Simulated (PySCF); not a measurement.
F₃Si, SMILES F[Si](F)F (connectivity only; charge and spin as stated), charge +1, multiplicity 1.

Coordinates come from a TPSSh-D3(BJ)/def2-TZVP optimisation. The multiplicity is an assumed one; other spin states were not compared. The isomer is the one that the SMILES or the coordinates give; other isomers of the formula were not compared.

Two levels are set side by side: TDA-PBE/def2-SVPD (PySCF) and ADC(2)/aug-cc-pVDZ (PySCF). Vertical, same geometry; the bases differ. Differences are taken from unrounded values.

```
quantity                        ADC(2)  TDA-PBE  TDA-PBE minus ADC(2)
------------------------------  ------  -------  --------------------
lowest singlet excitation (eV)    9.12     7.71                 -1.40
```

A lower first singlet is the usual sign of a functional without exact exchange. Differences between two approximate levels are no errors against the true value.

Rough cost on one machine, each run with all the roots and properties that it gave: ADC(2) against TDA-PBE about 20 times.
